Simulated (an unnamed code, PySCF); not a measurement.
System: AlH2, charge 1, multiplicity 1. 
Structure (B3LYP-D3(BJ)/def2-TZVP (unnamed code) minimum search):
```
Al
H 1 1.5491
H 1 1.5491 2 180.00
```
Charge +1, spin multiplicity 1.

Total electronic energies in hartree. Correlated levels leave the core frozen unless marked. Spin-orbit coupling is left out. Non-relativistic. CBS marks a two-point X^-3 extrapolation of the correlation energy; Hartree-Fock from the larger set (for Q and 5 zeta extrapolated as (X+1)exp(-9√X)). The bracket is a focal-point correction in the basis named.

```csv
level,program,energy (Eh)
HF/cc-pwCVTZ,unnamed code,-242.79017
MN15-D3(BJ)/def2-TZVPD,PySCF + dftd3,?
LC-wPBE-D4/def2-TZVPD,unnamed code + dftd4,-243.21442
"MP2/CBS(def2-TZVPP,def2-QZVPP)",unnamed code,-242.8602
SCS-MP2/6-31G*,unnamed code,-242.80808
SCS-MP2/def2-QZVPP,unnamed code,-242.86876
"RI-MP2/CBS(def2-TZVPP,def2-QZVPP)+[CCSD(T)-MP2]/def2-TZVPP",unnamed code,-242.8779
"CCSD(T)/CBS(def2-TZVPPD,def2-QZVPPD)",unnamed code,-242.8758
"CCSD(T)/CBS(cc-pV(Q+d)Z,cc-pV(5+d)Z)",unnamed code,-242.8755
```

**Question.** Some entries are withheld; supply them.

**Answer.** 
- MN15-D3(BJ)/def2-TZVPD, energy (Eh): -243.20334
